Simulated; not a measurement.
Input for the program: U-r2SCAN/cc-pV(T+d)Z on AlF, a point of a bond scan (R = 6.686 Å). Files ending in .json are basis or fitting sets from the Basis Set Exchange.

Input for the program:
```yaml
crystal:
  periodic: [false, false, false]
  atoms:
    - {symbol: Al, position_ang: [-0.00000000, -0.00000000, -0.68383978]}
    - {symbol: F, position_ang: [0.00000000, 0.00000000, 6.00259358]}
basis:
  gaussian:
    orbitals: cc-pV_T+d_Z.json
hamiltonian:
  xc: {name: r2SCAN}
magnetization: {spin_polarized: true, initial_magnetization: 0}
```

Q: Predict the final total energy.

A: -342.0863 hartree. Its determinant has ⟨S²⟩ = 0.64, a mixture of spin states.

Q: How many basis functions does it have, and what does it roughly cost on one machine?

A: 69 functions; around 30 core-seconds (rough).
